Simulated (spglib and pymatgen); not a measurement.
## GdInCu$_{4}$: a form to analyse

The cell below is in an arbitrary setting: basis, origin, orientation and order of atoms are not standard.

```yaml
crystal:
  lattice:
    - [1.67675, 10.28352, 6.86973]
    - [-2.28655, 3.39402, 3.03506]
    - [0.85276, -8.28192, -2.92582]
  atoms:
    - { symbol: Cu, position: [0.24497, 0.32919, 0.18612] }
    - { symbol: Cu, position: [0.24497, 0.83111, 0.68804] }
    - { symbol: Cu, position: [0.24497, 0.33303, 0.68804] }
    - { symbol: Cu, position: [0.74689, 0.83111, 0.18996] }
    - { symbol: Gd, position: [0.62045, 0.83111, 0.68804] }
    - { symbol: In, position: [0.87045, 0.83111, 0.68804] }
```

Task: Reduce this cell to its standard setting and name the space group.

Result: Cubic, point group -43m, Pearson symbol cF24; the primitive cell holds 6 atoms. Sites, in one of the equivalent choices of origin:

Space group F-43m (No. 216); a = 7.2054 Å, b = 7.2054 Å, c = 7.2054 Å, α = 90.00°, β = 90.00°, γ = 90.00°

| atom | site | symmetry | x | y | z |
|---|---|---|---|---|---|
| Gd | 4a | -43m | 0.0000 | 0.0000 | 0.0000 |
| In | 4d | -43m | 0.7500 | 0.7500 | 0.7500 |
| Cu | 16e | .3m | 0.3755 | 0.3755 | 0.3755 |

Coordinates from mp-1077293 of the Materials Project (computed, not measured). (spglib and pymatgen; tolerance 0.01 Å.)
